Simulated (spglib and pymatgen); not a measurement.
Zr6MnBi2 in P-62m

Space group P-62m (No. 189); a = 7.852 Å, b = 7.852 Å, c = 3.840 Å, α = 90.00°, β = 90.00°, γ = 120.00°

```
atom  site  symmetry       x       y       z
----  ----  --------  ------  ------  ------
Zr      3g       m2m  0.2377  0.2377  0.5000
Zr      3f       m2m  0.0000  0.3934  0.0000
Mn      1a      -62m  0.0000  0.0000  0.0000
Bi      2d      -6..  0.3333  0.6667  0.5000
```

Decompose the zone-centre vibrations into irreducible representations and say which are IR or Raman active.

Point group -6m2, 9 atoms in the primitive cell, 27 modes. Γ = 2A1' + 2A2' + 7E' + A1'' + 4A2'' + 2E''. Acoustic: E' + A2''. IR active: 6E' + 3A2''. Raman active: 2A1' + 6E' + 2E''. Silent: 2A2' + A1''. (Labels as in phonopy's character tables, standard setting.)

Coordinates from mp-1205996 of the Materials Project (computed, not measured). (spglib and pymatgen; tolerance 0.01 Å.)
